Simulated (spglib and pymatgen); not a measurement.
## YNiGe$_{2}$ in Cmcm

Space group Cmcm (No. 63); a = 4.100 Å, b = 16.703 Å, c = 4.106 Å, α = 90.00°, β = 90.00°, γ = 90.00°

```
atom  site  symmetry       x       y       z
----  ----  --------  ------  ------  ------
Y       4c       m2m  0.0000  0.1082  0.2500
Ni      4c       m2m  0.0000  0.3210  0.2500
Ge      4c       m2m  0.0000  0.4577  0.2500
Ge      4c       m2m  0.0000  0.7493  0.2500
```

The cell is strained by +3 % along [111]; perpendicular directions and fractional coordinates are kept.

**Question.** What space group results, and how do the sites split?

**Answer.** Triclinic, point group -1 (order 2, from 8), Pearson symbol aP8. Geometry alone; nothing is said of energy. Sites in one of the equivalent settings:

Space group P-1 (No. 2); a = 4.107 Å, b = 4.113 Å, c = 8.792 Å, α = 90.68°, β = 102.76°, γ = 90.19°

```
atom  site  symmetry       x       y       z
----  ----  --------  ------  ------  ------
Y       2i         1  0.1082  0.7500  0.2163
Ni      2i         1  0.6790  0.2500  0.3579
Ge      2i         1  0.5423  0.2500  0.0846
Ge      2i         1  0.2507  0.2500  0.5013
```

Coordinates from mp-1079802 of the Materials Project (computed, not measured). Worked out with spglib and pymatgen to 0.01 Å.
